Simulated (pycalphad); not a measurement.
## Phase fractions of Al-1.97Mg-0.71Mn (at.%)

Computed with pycalphad from the COST 507 light-alloy database (1999), at 1 atm. The data set is of 1999 and partly superseded. Phase fractions are per mole of atoms. Kinetics are ignored, which matters at the lower temperatures.

```tsv
T (°C)	LIQUID	FCC_A1	AL6MN	AL12MN	ALMG_BETA
657	1.000	-	-	-	-
577	-	(withheld)	(withheld)	-	-
497	-	0.957	0.043	-	-
417	-	0.952	0.048	-	-
337	-	0.951	0.049	-	-
257	-	(withheld)	(withheld)	-	-
177	-	0.908	-	0.092	-
97	-	0.889	-	0.092	0.019
```

Some entries are withheld; supply them.


- 577, FCC_A1: 0.968
- 577, AL6MN: 0.032
- 257, FCC_A1: 0.950
- 257, AL6MN: 0.050

Database names, with the compositions (at.%) that they take in these runs: AL6MN: Al 86 Mn 14; AL12MN: Al 92 Mn 8; ALMG_BETA: Al 61 Mg 39. FCC_A1 is fcc.
